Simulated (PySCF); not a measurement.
Gas-phase reaction: 2 SnH2 + 4 C3H7 (n-propyl) ⇌ 2 Sn(CH3)4 + C4H8 (isobutene)

Energies from PySCF, thermal terms from the rigid-rotor harmonic-oscillator model, ideal gas at 1 bar. † marks an energy on the PBE0/def2-TZVP geometry and frequencies. Open shells (unrestricted): C3H7 (n-propyl) (multiplicity 2); the rest are closed-shell singlets. B3LYP is the form with VWN-RPA correlation. Sn: scalar-relativistic def2 core potential, no spin-orbit coupling. No R ln 2 is added for the mirror-image form of C3H7 (n-propyl). SnH2: computed as isolated molecules; such fragments, hydroxides, amides, oligomers or adducts are transient or little studied in the gas. The harmonic model lacks anharmonicity and excited electronic states, which grow with temperature; levels with a mode under 35 cm⁻¹ are left out. Internal rotation in C3H7 (n-propyl), Sn(CH3)4, C4H8 (isobutene) is treated as a harmonic vibration of one conformer, which makes the entropy rough.

ΔH° and ΔS° at 298 K: B3LYP/def2-TZVP† -798 kJ, -500 J/K; BLYP/def2-TZVP† -779 kJ, -500 J/K; M06-2X/def2-TZVP† -938 kJ, -500 J/K.

Q: With the heat capacities included, give log10 K (1 bar) at 600, 800, 1200, 1400, 1800 K from B3LYP/def2-TZVP†, BLYP/def2-TZVP†, M06-2X/def2-TZVP†.

A: 
| T (K) | B3LYP/def2-TZVP† | BLYP/def2-TZVP† | M06-2X/def2-TZVP† |
|---|---|---|---|
| 600 | 43.7 | 42.1 | 55.9 |
| 800 | 26.7 | 25.5 | 35.8 |
| 1200 | 9.8 | 9.0 | 16.0 |
| 1400 | 5.1 | 4.4 | 10.4 |
| 1800 | -1.1 | -1.6 | 3.0 |
